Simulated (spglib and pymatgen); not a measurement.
```
CELL_PARAMETERS angstrom
     -1.92257     1.92257     6.48203
      1.92257    -1.92257     6.48203
      1.92257     1.92257    -6.48203
ATOMIC_POSITIONS crystal
  Sr 0.64901 0.64901 0.00000
  Sr 0.35099 0.35099 0.00000
  Tc 0.00000 0.00000 0.00000
  O  0.00000 0.50000 0.50000
  O  0.50000 0.00000 0.50000
  O  0.83739 0.83739 0.00000
  O  0.16261 0.16261 0.00000
```

Question: Compute the reciprocal basis b1, b2, b3 (a_i·b_j = 2π δ_ij).

Answer: rows in 1/Å:
```
0.0000  1.6341  0.4847
1.6341  0.0000  0.4847
1.6341  1.6341  0.0000
```

Zone volume 2.588 Å⁻³.

Question: Reduce the Γ-centred 16×16×16 Monkhorst–Pack mesh by symmetry and time reversal: how many points are left?

Answer: 349 of 4096.

The structure is the DFT-relaxed one (GGA, GGA+U or r2SCAN) of Materials Project entry mp-1077918. (spglib and pymatgen; tolerance 0.01 Å.)
